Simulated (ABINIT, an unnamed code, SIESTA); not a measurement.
# One structure in several programs: SrO (Cm, 2 atoms in the cell)

Self-consistent single point.

```yaml
crystal:
  lattice:
    - [0.00000, 2.58379, 2.58379]
    - [2.58379, 0.00000, 2.58379]
    - [2.58379, 2.58379, 0.00000]
  atoms:
    - { symbol: Sr, position: [0.49868, 0.49862, 0.50509] }
    - { symbol: O, position: [0.00132, 0.00138, 0.99491] }
```

Shared settings, as the unnamed code writes them: kpoints.mp_grid.grid = 8 8 8; magnetization.spin_orbit = true; scf.occupations.method = fermi_dirac; scf.occupations.width = 0.01 eV. Potentials and cutoffs stand in the table.

| code | model | pressure (GPa) | largest force (eV/Å) | gap on the mesh (eV) | cutoff |
|---|---|---|---|---|---|
| unnamed code | PBE with spin-orbit coupling, PAW files | 1.21 | 0.060 | 3.308 | 420 eV |
| ABINIT | PBE, spin-orbit coupling, PAW (JTH v2.0 PBE PAW) | 1.11 | 0.058 | 3.306 | 24 Ha |
| SIESTA | GGA PBE with spin-orbit coupling, numerical atomic orbitals DZP, PseudoDojo PBE fully relativistic norm-conserving potentials (rewritten from UPF to PSML) | – | 0.142 | 3.013 | grid 350 Ry |

A dash marks a value that a program does not give, or that is left out as unsure.

Gaps are read on the mesh.

The spread over the programs that give each value: pressure within 0.10 GPa; largest force within 0.084 eV/Å; gap on the mesh within 0.295 eV.

SIESTA uses small atom-centred bases, whose incompleteness enters pressures, forces and empty levels differently from a plane-wave cutoff. The unnamed code's pressure is given at a fixed set of plane waves, as the other plane-wave codes print theirs; with its correction for the finite basis it is 1.43 GPa (the shift of 0.22 GPa shows how far the cutoff is from converged). In the gap, SIESTA (by 0.294) lies more than 0.12 eV from the median of the plane-wave programs. In the force vectors, SIESTA (by 0.082) lies more than 0.08 eV/Å from the median of the plane-wave programs.

The starting cell comes from a database of computed structures (which also holds hypothetical and non-ambient phases and stackings), without a prior relaxation at this level. Its atoms were displaced at random from the sites of space group no. 225.

Keys are those of the unnamed code.
